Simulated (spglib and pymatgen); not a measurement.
CeAsPd in P6₃/mmc

Space group P6₃/mmc (No. 194); a = 4.3807 Å, b = 4.3807 Å, c = 7.8852 Å, α = 90.00°, β = 90.00°, γ = 120.00°

```json
[
 {"atom": "Ce", "site": "2a", "symmetry": "-3m.", "x": "0.0000", "y": "0.0000", "z": "0.0000"},
 {"atom": "As", "site": "2d", "symmetry": "-6m2", "x": "0.6667", "y": "0.3333", "z": "0.2500"},
 {"atom": "Pd", "site": "2c", "symmetry": "-6m2", "x": "0.3333", "y": "0.6667", "z": "0.2500"}
]
```

### Question
Describe the stacking of atomic layers parallel to (110) and the surface mesh of an ideal cut.

### Answer
Surface mesh 7.588 Å × 7.885 Å, angle 90.0°, area 59.83 Å². The stacking repeats (up to a lateral shift) every 2.190 Å. Layers (atoms within 0.1 Å grouped), per mesh:

```csv
layer,height (Å),atoms,gap to next (Å)
1,0.00,As2 Pd2 Ce2,2.19
```

Coordinates from mp-8948 of the Materials Project (computed, not measured). Worked out with spglib and pymatgen to 0.01 Å.
